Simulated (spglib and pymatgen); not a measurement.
Consider the following.

```
CELL_PARAMETERS angstrom
      2.03608     1.17553    12.00491
     -2.03608     1.17553    12.00491
      0.00000    -2.35107    12.00491
ATOMIC_POSITIONS crystal
  Ga 0.25459 0.25459 0.25459
  Ga 0.74541 0.74541 0.74541
  Ge 0.32224 0.32224 0.32224
  Ge 0.67776 0.67776 0.67776
  Te 0.11363 0.11363 0.11363
  Te 0.88637 0.88637 0.88637
```

Question: Reduce this cell to its standard setting and name the space group.

Answer: Trigonal, point group -3m, Pearson symbol hR6; the primitive cell holds 6 atoms. Sites, in one of the equivalent choices of origin:

Space group R-3m, hexagonal axes (No. 166); a = b = 4.0722 Å, c = 36.0147 Å, α = β = 90.00°, γ = 120.00°

```tsv
atom	site	symmetry	x	y	z
Ga	6c	3m	0.0000	0.0000	0.2546
Ge	6c	3m	0.0000	0.0000	0.3222
Te	6c	3m	0.0000	0.0000	0.1136
```

Structure: Materials Project mp-8211, relaxed with DFT. (spglib and pymatgen; tolerance 0.01 Å.)
